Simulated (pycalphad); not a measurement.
An equivalent pycalphad script:

```python
from pycalphad import Database, equilibrium, calculate, variables as v
import numpy as np
db = Database('COST507.tdb')
comps = ['CU', 'MG', 'VA']
phases = ['CUMG2', 'FCC_A1', 'HCP_A3', 'LAVES_C15', 'LIQUID']
eq = equilibrium(db, comps, phases, {v.X('MG'): 0.0476, v.T: np.arange(1500, 349, -40), v.P: 101325, v.N: 1}, output=['HM', 'SM'])
```

All values are pycalphad results on the COST 507 light-alloy database (1999) (1 atm), not direct measurements. No gas phase is included, though pure Mg would boil below 1227 °C. These are 1990s assessments: newer ones move some temperatures and phases. Amounts are mole fractions of atoms. Kinetics are ignored, which matters at the lower temperatures.

Results at three of the temperatures:

```
T = 1060.00 K, P = 101325 Pa, N = 1 mol of atoms
G = -52630 J/mol, H = 19771 J/mol, S = 68.30 J/(mol K)  (SER reference)
chemical potentials (J/mol): Cu -50750, Mg -90245
phase             fraction      x(Cu)      x(Mg)
FCC_A1              1.0000     0.9524     0.0476
```

```
T = 980.00 K, P = 101325 Pa, N = 1 mol of atoms
G = -47255 J/mol, H = 17463 J/mol, S = 66.04 J/(mol K)  (SER reference)
chemical potentials (J/mol): Cu -45460, Mg -83169
phase             fraction      x(Cu)      x(Mg)
FCC_A1              1.0000     0.9524     0.0476
```

```
T = 700.00 K, P = 101325 Pa, N = 1 mol of atoms
G = -30034 J/mol, H = 9406 J/mol, S = 56.34 J/(mol K)  (SER reference)
chemical potentials (J/mol): Cu -28419, Mg -62348
phase             fraction      x(Cu)      x(Mg)
FCC_A1              0.9577     0.9647     0.0353
LAVES_C15           0.0423     0.6743     0.3257
```

Changes of the phase set, refined by bisection:

| T (°C) | phases above | phases below |
|---|---|---|
| 1023.7 | liquid | fcc + liquid |
| 790.2 | fcc + liquid | fcc |
| 531.2 | fcc | fcc + LAVES_C15 |

Database names, with the compositions (at.%) that they take in these runs: LAVES_C15: Cu 67 Mg 32. FCC_A1 is fcc.
